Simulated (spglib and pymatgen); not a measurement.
## Ba₂Tl₂O₅ in Pnma

Space group Pnma (No. 62); a = 6.090 Å, b = 17.373 Å, c = 6.314 Å, α = 90.00°, β = 90.00°, γ = 90.00°

```tsv
atom	site	symmetry	x	y	z
Ba	8d	1	0.0033	0.1108	0.4849
Tl	4a	-1	0.0000	0.0000	0.0000
Tl	4c	.m.	0.0227	0.2500	0.9480
O	4c	.m.	0.1151	0.7500	0.3795
O	8d	1	0.4640	0.1379	0.4363
O	8d	1	0.2405	0.0118	0.7693
```

**Question.** Do the factor-group analysis of the Γ-point phonons.

**Answer.** Point group mmm, 36 atoms in the primitive cell, 108 modes. Γ = 13Ag + 11B1g + 13B2g + 11B3g + 14Au + 16B1u + 14B2u + 16B3u. Acoustic: B1u + B2u + B3u. IR active: 15B1u + 13B2u + 15B3u. Raman active: 13Ag + 11B1g + 13B2g + 11B3g. Silent: 14Au. (Labels as in phonopy's character tables, standard setting.)

Coordinates from mp-18327 of the Materials Project (computed, not measured). Worked out with spglib and pymatgen to 0.01 Å.
